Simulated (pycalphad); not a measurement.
Computed with pycalphad from the COST 507 light-alloy database (1999), at 1 atm. These are 1990s assessments: newer ones move some temperatures and phases. Amounts are mole fractions of atoms.

Q: Give the equilibrium state of Mg-3.72Cu (at.%) at 530 K.

A: hcp, fraction 0.888, with <0.01 Cu at.%; CUMG2, fraction 0.112, with 33.3 Cu at.%.

Q: Give the equilibrium state of Mg-3.72Cu (at.%) at 790 K.

A: 
```
T = 790.00 K, P = 101325 Pa, N = 1 mol of atoms
G = -34277 J/mol, H = 14999 J/mol, S = 62.37 J/(mol K)  (SER reference)
chemical potentials (J/mol): Mg -33169, Cu -62937
phase             fraction      x(Mg)      x(Cu)
HCP_A3              0.7299     0.9995   0.000458
LIQUID              0.2701     0.8635     0.1365
```

Database names, with the compositions (at.%) that they take in these runs: CUMG2: Mg 67 Cu 33. HCP_A3 is hcp.
